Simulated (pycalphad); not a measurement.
Source of the numbers: pycalphad with the COST 507 light-alloy database (1999); pressure 1 atm. These are 1990s assessments: newer ones move some temperatures and phases. Phase fractions are per mole of atoms.

Q: Give the equilibrium state of Al-0.24Sn-0.3Zn (at.%) at 580 K.

A: 
```
T = 580.00 K, P = 101325 Pa, N = 1 mol of atoms
G = -19189 J/mol, H = 7459 J/mol, S = 45.95 J/(mol K)  (SER reference)
chemical potentials (J/mol): Al -19083, Sn -33940, Zn -42581
phase             fraction      x(Al)      x(Sn)      x(Zn)
FCC_A1              0.9976     0.9969   0.000155     0.0030
LIQUID              0.0024     0.0477     0.9437     0.0086
```

Q: Give the equilibrium state of Al-0.24Sn-0.3Zn (at.%) at 440 K.

A: fcc, fraction 0.998, with <0.01 Sn, 0.30 Zn at.%; bct (Sn), fraction 0.002, with 99.52 Sn, 0.05 Zn at.%.

FCC_A1 is fcc.
